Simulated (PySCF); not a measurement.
Gas-phase reaction: 4 CH3SiH2 + C4H8 (trans-2-butene) ⇌ 4 SiH4 + 2 C4H6 (butadiene)

Computed with PySCF (xtb for GFN2) and rigid-rotor harmonic-oscillator thermochemistry at 1 bar. † marks an energy on the PBE0/def2-TZVP geometry and frequencies; other levels use their own. 6-31G* has spherical d functions here. Open shells (unrestricted): CH3SiH2 (multiplicity 2); the rest are closed-shell singlets. GFN2 has no spin-polarisation term. B3LYP is the form with VWN-RPA correlation. CH3SiH2: computed as isolated molecules; such fragments, hydroxides, amides, oligomers or adducts are transient or little studied in the gas. The harmonic model lacks anharmonicity and excited electronic states, which grow with temperature; levels with a mode under 35 cm⁻¹ are left out. Internal rotation in CH3SiH2, C4H8 (trans-2-butene), C4H6 (butadiene) is treated as a harmonic vibration of one conformer, which makes the entropy rough.

ΔH° and ΔS° at 298 K: B3LYP/6-31G* -197 kJ, 7 J/K; B3LYP/def2-TZVP† -224 kJ, 8 J/K; GFN2-xTB -502 kJ, 3 J/K.

Q: With the heat capacities included, give log10 K (1 bar) at 1000, 1400, 1600, 1800, 2000 K from B3LYP/6-31G*, B3LYP/def2-TZVP†, GFN2-xTB.

A: 
| T (K) | B3LYP/6-31G* | B3LYP/def2-TZVP† | GFN2-xTB |
|---|---|---|---|
| 1000 | 10.5 | 11.9 | 26.5 |
| 1400 | 7.5 | 8.5 | 19.1 |
| 1600 | 6.6 | 7.4 | 16.8 |
| 1800 | 5.8 | 6.6 | 15.0 |
| 2000 | 5.2 | 5.9 | 13.6 |
